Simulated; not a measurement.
Spin states of [Al(Me)2(NH3)]+, started from a rough xTB geometry. Each multiplicity (1, 3) was relaxed separately from this start (or a copy with other small noise):

```xyz
13

Al     0.0184     0.4236     0.1105
C      1.4690     1.0450    -1.0360
H      2.3974     0.4967    -0.8345
H      1.7400     2.1086    -0.7601
H      1.2598     1.0533    -2.0493
C     -1.4251     0.5520     1.4552
H     -2.1558    -0.2674     1.3566
H     -2.0746     1.4591     1.2688
H     -1.0598     0.6412     2.4520
N     -0.0490    -1.6010    -0.4166
H     -0.6865    -1.7433    -1.1938
H     -0.3377    -2.2242     0.3697
H      0.9038    -1.9436    -0.7225
```

Charge 1. Energies are electronic, without zero-point terms. Only these multiplicities were tried. The multiplicity alone is fixed; the spatial state is the one that the search reached.

### Question
Which multiplicity is lowest with PBE/def2-TZVP (unrestricted), and by how much?

### Answer
Singlet < triplet. The singlet lies lowest; the triplet follows 68.7 kcal/mol above it.

```csv
state,ΔE (kcal/mol),<S²>,point group,bonding,Hessian
singlet,0.0,0.00,C1,"same bonds, planar with angles of 108°, 109° and 143°",very flat minimum (lowest mode 18 cm⁻¹; its symmetry is not resolved)
triplet,68.7,2.00,Cs,"same bonds, pyramidal, angles summing to 297°",minimum
```

- singlet: distances Al1–C2 1.930 Å, Al1–C6 1.931 Å, Al1–N10 2.040 Å; angles at Al1 108, 109, 143°.
- triplet: distances Al1–C2 2.105 Å, Al1–C6 2.105 Å, Al1–N10 2.075 Å; angles at Al1 90, 104, 104°.
